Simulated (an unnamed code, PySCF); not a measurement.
C3H12AlN, neutral, multiplicity 1. Atoms are numbered in the order given.

```xyz
17

Al     0.0000     0.0000     0.2464
C     -1.6966     0.9795     0.5796
H     -1.6945     2.0061     0.1682
H     -1.8831     1.0872     1.6638
H     -2.5846     0.4644     0.1682
C      1.6966     0.9795     0.5796
H      1.6945     2.0061     0.1682
H      2.5846     0.4644     0.1682
H      1.8831     1.0872     1.6638
C      0.0000    -1.9590     0.5796
H      0.0000    -2.1744     1.6638
H      0.8901    -2.4705     0.1682
H     -0.8901    -2.4705     0.1682
N      0.0000     0.0000    -1.8512
H      0.8243    -0.4759    -2.2257
H      0.0000     0.9518    -2.2257
H     -0.8243    -0.4759    -2.2257
```
Charge 0, spin multiplicity 1.

The structure is a stationary point at B3LYP-D3(BJ)/def2-SVP. The isomer is the one that the SMILES or the coordinates give; other isomers of the formula were not compared. Other conformers were not sampled.

Vertical ionisation energy (IE) and electron affinity (EA) in eV. Rows of orbital energies are one-electron estimates. Where ΔSCF, EOM or ADC give a negative EA the extra electron is unbound and the value depends on the basis.

```
level                                                                  IE     EA
-------------------------------------------------------------------  ----  -----
−ε(HOMO), −ε(LUMO), CAM-B3LYP/def2-TZVP (PySCF)                      8.17  -0.60
ΔSCF, PBE0/def2-SVPD (unnamed code), final states of multiplicity 2 and 2     ?      ?
```

Q: Some entries are withheld; supply them. (The exact figures need the calculation; the answer reports its results.)

A: 
- ΔSCF, PBE0/def2-SVPD (unnamed code), final states of multiplicity 2 and 2, IE: 8.72
- ΔSCF, PBE0/def2-SVPD (unnamed code), final states of multiplicity 2 and 2, EA: -0.62

Q: What vertical singlet–triplet gap does ΔSCF give with PBE0/def2-SVPD (unnamed code)? (Estimate from the structure and the level; the computed values follow.)

A: 5.65 eV (triplet above singlet where positive).
